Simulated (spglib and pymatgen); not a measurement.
```
LiCoAs
1.0
    3.70797     0.00000     0.00000
    0.00000     3.70797     0.00000
    0.00000     0.00000     6.12163
Li Co As
2 2 2
Cartesian
  0.00000   1.85398   4.10663
  1.85398   0.00000   2.01500
  1.85398   1.85398   0.00000
  0.00000   0.00000   0.00000
  1.85398   0.00000   4.72676
  0.00000   1.85398   1.39487
```

Q: Give the reciprocal lattice vectors (with 2π) and the volume of the Brillouin zone.

A: rows in 1/Å:
```
1.6945  0.0000  0.0000
0.0000  1.6945  0.0000
0.0000  0.0000  1.0264
```

Zone volume 2.947 Å⁻³.

Q: How many irreducible k-points remain of a Γ-centred 12×12×8 mesh, with time reversal?

A: 140 of 1152.

Coordinates from mp-20698 of the Materials Project (computed, not measured). By spglib and pymatgen, symprec 0.01 Å.
